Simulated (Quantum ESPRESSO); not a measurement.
# LaPrAl4 with and without spin polarisation

Wanted: the size of the moments of LaPrAl4 in the parallel state.

Program: Quantum ESPRESSO 7.5. Level of theory: PBE; plane waves with SSSP 1.3 efficiency PBE potentials, no spin-orbit coupling. Results are calculated unless marked as measured.

Report form: the programs' logs are mostly left out.

## 1. The starting structure

Symmetry: F-43m, No. 216, cubic system. The conventional cell has a = 8.099 Å, b = 8.099 Å, c = 8.099 Å, α = 90.00°, β = 90.00°, γ = 90.00°. Nearest to La lie 12 Al at 3.36 Å and 4 Pr at 3.51 Å. Nearest to Pr lie 12 Al at 3.36 Å and 4 La at 3.51 Å. Al has 6 Al at 2.86 to 2.87 Å and 3 La at 3.36 Å and 3 Pr at 3.36 Å nearest. Farther neighbours are not listed.

Structure file:

```
La Pr Al
1.0
     0.00000    4.04967    4.04967
     4.04967    0.00000    4.04967
     4.04967    4.04967    0.00000
La Pr Al
1 1 4
Direct
  0.25000 0.25000 0.25000
  0.00000 0.00000 0.00000
  0.62485 0.62485 0.12546
  0.62485 0.12546 0.62485
  0.12546 0.62485 0.62485
  0.62485 0.62485 0.62485
```

The cell comes from Materials Project 2023-11-01, a database of computed structures, and need not be the stable phase.

## 2. Run 1, typed as ferro +

The signs are those of the starting moments on the seeded atoms, the atoms that are given a moment.

ASE passes magmoms on as starting_magnetization. pw.x reads values of 1 or more as Bohr magnetons; where all are smaller, it reads them as fractions of the valence charge.

pw.py

```python
from ase import Atoms
from ase.calculators.espresso import Espresso, EspressoProfile

atoms = Atoms(['La', 'Pr', 'Al', 'Al', 'Al', 'Al'],
    cell=[[0.0, 4.04967246, 4.04967246],
         [4.04967246, 0.0, 4.04967246],
         [4.04967246, 4.04967246, 0.0]],
    scaled_positions=[[0.25, 0.25, 0.25],
         [0.0, 0.0, 0.0],
         [0.62484697, 0.62484697, 0.1254591],
         [0.62484697, 0.1254591, 0.62484697],
         [0.1254591, 0.62484697, 0.62484697],
         [0.62484697, 0.62484697, 0.62484697]],
    pbc=True,
    magmoms=[0.0, 2.0, 0.0, 0.0, 0.0, 0.0])
input_data = {
    'control': {'calculation': 'scf', 'prefix': 'pwscf', 'outdir': './tmp', 'disk_io': 'nowf', 'tprnfor': True, 'tstress': True},
    'system': {'ecutwfc': 50.0, 'ecutrho': 400.0, 'nbnd': 28, 'occupations': 'smearing', 'smearing': 'fd', 'degauss': 0.00734986, 'nspin': 2},
    'electrons': {'conv_thr': 1.2e-08, 'electron_maxstep': 150, 'mixing_beta': 0.3},
}
atoms.calc = Espresso(
    profile=EspressoProfile(command='mpirun -n 2 pw.x -nk 2', pseudo_dir='pseudo'),
    pseudopotentials={'La': 'La.paw.z_11.atompaw.wentzcovitch.v1.2.upf', 'Al': 'Al.pbe-n-kjpaw_psl.1.0.0.UPF', 'Pr': 'Pr.paw.z_13.atompaw.wentzcovitch.v1.2.upf'},
    input_data=input_data,
    kpts=(6, 6, 6),
    koffset=(0, 0, 0))
energy = atoms.get_potential_energy(force_consistent=True)
print(f'free energy: {energy:.6f} eV')
print('site moments (muB):', atoms.get_magnetic_moments().round(3))
```

espresso.pwi

```
&CONTROL
   calculation      = 'scf'
   tstress          = .true.
   tprnfor          = .true.
   outdir           = './tmp'
   prefix           = 'pwscf'
   disk_io          = 'nowf'
   pseudo_dir       = 'pseudo'
/
&SYSTEM
   nbnd             = 28
   ecutwfc          = 50.0
   ecutrho          = 400.0
   occupations      = 'smearing'
   degauss          = 0.00734986
   smearing         = 'fd'
   nspin            = 2
   starting_magnetization(1) = 0.0
   starting_magnetization(2) = 2.0
   starting_magnetization(3) = 0.0
   ntyp             = 3
   nat              = 6
   ibrav            = 0
/
&ELECTRONS
   electron_maxstep = 150
   conv_thr         = 1.2e-08
   mixing_beta      = 0.3
/
&IONS
/
&CELL
/
&FCP
/
&RISM
/
ATOMIC_SPECIES
La  138.90547 La.paw.z_11.atompaw.wentzcovitch.v1.2.upf
Pr  140.90766 Pr.paw.z_13.atompaw.wentzcovitch.v1.2.upf
Al  26.9815385 Al.pbe-n-kjpaw_psl.1.0.0.UPF

K_POINTS automatic
6 6 6  0 0 0

CELL_PARAMETERS angstrom
0.00000000000000 4.04967246000000 4.04967246000000
4.04967246000000 0.00000000000000 4.04967246000000
4.04967246000000 4.04967246000000 0.00000000000000

ATOMIC_POSITIONS angstrom
La  2.0248362300 2.0248362300 2.0248362300  
Pr  0.0000000000 0.0000000000 0.0000000000  
Al  3.0384938282 3.0384938282 5.0608511322  
Al  3.0384938282 5.0608511322 3.0384938282  
Al  5.0608511322 3.0384938282 3.0384938282  
Al  5.0608511322 5.0608511322 5.0608511322
```

On the command line:

```
> OMP_NUM_THREADS=1 python3 pw.py > pw.log
```

It took 4.3 min on 2 MPI ranks of Arm Neoverse V2, shared host; peak memory 1.5 GiB; 8.6 min of CPU time.

Spin moment in the atom's sphere by atom:

```tsv
atom	spin moment in the atom's sphere (μB)
La1	0.06
Pr2	2.18
Al3	0.00
Al4	0.00
Al5	0.00
Al6	0.00
```

This step gave:

```yaml
smearing_term_ts: 0.4496 eV
pressure: -0.6771 GPa
magnetization: 2.486 μB
absolute_magnetization: 2.554 μB
final_state: ferromagnetic
```

## 3. Run 2 (no spin polarisation)

Changes to pw.py since step 2:

```diff
@@ -13,7 +13,6 @@
          [0.62484697, 0.62484697, 0.62484697]],
-    pbc=True,
-    magmoms=[0.0, 2.0, 0.0, 0.0, 0.0, 0.0])
+    pbc=True)
 input_data = {
     'control': {'calculation': 'scf', 'prefix': 'pwscf', 'outdir': './tmp', 'disk_io': 'nowf', 'tprnfor': True, 'tstress': True},
-    'system': {'ecutwfc': 50.0, 'ecutrho': 400.0, 'nbnd': 28, 'occupations': 'smearing', 'smearing': 'fd', 'degauss': 0.00734986, 'nspin': 2},
+    'system': {'ecutwfc': 50.0, 'ecutrho': 400.0, 'nbnd': 27, 'occupations': 'smearing', 'smearing': 'fd', 'degauss': 0.00734986},
     'electrons': {'conv_thr': 1.2e-08, 'electron_maxstep': 150, 'mixing_beta': 0.3},
@@ -28,2 +27 @@
 print(f'free energy: {energy:.6f} eV')
-print('site moments (muB):', atoms.get_magnetic_moments().round(3))
```

espresso.pwi

```
&CONTROL
   calculation      = 'scf'
   tstress          = .true.
   tprnfor          = .true.
   outdir           = './tmp'
   prefix           = 'pwscf'
   disk_io          = 'nowf'
   pseudo_dir       = 'pseudo'
/
&SYSTEM
   nbnd             = 27
   ecutwfc          = 50.0
   ecutrho          = 400.0
   occupations      = 'smearing'
   degauss          = 0.00734986
   smearing         = 'fd'
   ntyp             = 3
   nat              = 6
   ibrav            = 0
/
&ELECTRONS
   electron_maxstep = 150
   conv_thr         = 1.2e-08
   mixing_beta      = 0.3
/
&IONS
/
&CELL
/
&FCP
/
&RISM
/
ATOMIC_SPECIES
La 138.90547 La.paw.z_11.atompaw.wentzcovitch.v1.2.upf
Pr 140.90766 Pr.paw.z_13.atompaw.wentzcovitch.v1.2.upf
Al 26.9815385 Al.pbe-n-kjpaw_psl.1.0.0.UPF

K_POINTS automatic
6 6 6  0 0 0

CELL_PARAMETERS angstrom
0.00000000000000 4.04967246000000 4.04967246000000
4.04967246000000 0.00000000000000 4.04967246000000
4.04967246000000 4.04967246000000 0.00000000000000

ATOMIC_POSITIONS angstrom
La 2.0248362300 2.0248362300 2.0248362300  
Pr 0.0000000000 0.0000000000 0.0000000000  
Al 3.0384938282 3.0384938282 5.0608511322  
Al 3.0384938282 5.0608511322 3.0384938282  
Al 5.0608511322 3.0384938282 3.0384938282  
Al 5.0608511322 5.0608511322 5.0608511322
```

On the command line:

```
> OMP_NUM_THREADS=1 python3 pw.py > pw.log
```

It took 2.4 min on 2 MPI ranks; peak memory 1.4 GiB.

Read from the output:

| Item | Value |
| --- | --- |
| smearing term TS | 0.5414 eV |
| pressure | -1.319 GPa |
| final state | non-magnetic (no spin polarisation) |

## 4. An input with a fault

As a test, an input with a fault in it is run.

pw.in

```
&CONTROL
  calculation = 'scf'
  prefix = 'pwscf'
  outdir = './tmp'
  pseudo_dir = './pseudo'
  disk_io = 'nowf'
  tprnfor = .true.
  tstress = .true.
/
&SYSTEM
  ibrav = 0
  nat = 6
  ntyp = 3
  input_dft = 'pbe96x'
  ecutwfc = 50
  ecutrho = 400
  nbnd = 28
  occupations = 'smearing'
  smearing = 'fd'
  degauss = 0.00734986
  nspin = 2
  starting_magnetization(1) = 0
  starting_magnetization(2) = 0.1538
  starting_magnetization(3) = 0
/
&ELECTRONS
  conv_thr = 1.2d-08
  electron_maxstep = 50
  mixing_beta = 0.3
/
ATOMIC_SPECIES
La    138.9055 La.paw.z_11.atompaw.wentzcovitch.v1.2.upf
Pr    140.9077 Pr.paw.z_13.atompaw.wentzcovitch.v1.2.upf
Al     26.9815 Al.pbe-n-kjpaw_psl.1.0.0.UPF
CELL_PARAMETERS angstrom
   0.0000000000    4.0496724583    4.0496724583
   4.0496724583    0.0000000000    4.0496724583
   4.0496724583    4.0496724583    0.0000000000
ATOMIC_POSITIONS crystal
La      0.2500000000    0.2500000000    0.2500000000
Pr      0.0000000000    0.0000000000    0.0000000000
Al      0.6248469700    0.6248469700    0.1254591000
Al      0.6248469700    0.1254591000    0.6248469700
Al      0.1254591000    0.6248469700    0.6248469700
Al      0.6248469700    0.6248469700    0.6248469700
K_POINTS automatic
6 6 6 0 0 0
```

On the command line:

```
> OMP_NUM_THREADS=1 mpirun -n 2 pw.x -nk 2 -in pw.in > pw.out
```

Elapsed: 3.8 min, on 2 MPI ranks; peak memory 1.4 GiB; 7.6 min of CPU time.

Convergence was reached, yet the input spoils the result.

The fault in the input: a mistyped functional, which the program reads as gradient terms without local exchange and correlation.

The two runs compared:

```tsv
quantity	this run	same start on sound input	difference
largest moment (μB)	0	2.1835	-2.18
magnetization (μB)	0	2.486	-2.49
absolute magnetization (μB)	0	2.554	-2.55
```

One result that differs is the largest moment, 0 μB against 2.18 μB.

## 5. The states side by side

An order is kept where moments of 0.15 μB or more survive with the typed signs; meshes match where a doubled cell samples the same k points as the first cell.

Orders:

```tsv
start	final state	typed order kept	energy over the lowest (meV a seeded atom)	largest site moment (μB)	net moment (μB a cell of the first run)	mesh matched	CPU time (s)
ferro +	ferromagnetic	yes	0	2.183	2.486	yes	513.6
no spin polarisation	non-magnetic	-	440.5	0	0	yes	285.7
```

## 6. Summary of results

```
state found           : ferromagnetic (from ferro +)
largest site moment   : 2.18 μB
state without moments : 440 meV a seeded atom higher
```

What this shows: No opposed start was run, so this says nothing of the order that the crystal takes. Open 4f shells have many stationary orbital fillings, so the state need not be the lowest, and spin-only moments miss the orbital part. Without a U the 4f states are treated as itinerant, which they seldom are. Energies are free energies at an electronic temperature of 1160 K, which lowers moments and differences where the moments are itinerant.

[Logs and program files are shortened in this print: banners, set-up blocks, solver, clock and traceback lines can be left out without a mark of their own.]

[Logs are printed without paths, hosts, clocks, repeated set-up lines and the standing remarks that a program may print on its own settings, such as how far it seeks lower states.]

[Hosts, paths, dates, database ids (printed as entryN), source tags and the programs' standing remarks are cut or masked in the printed files.]

[Where a cell is said to come from a database of computed structures, the database is the Materials Project.]
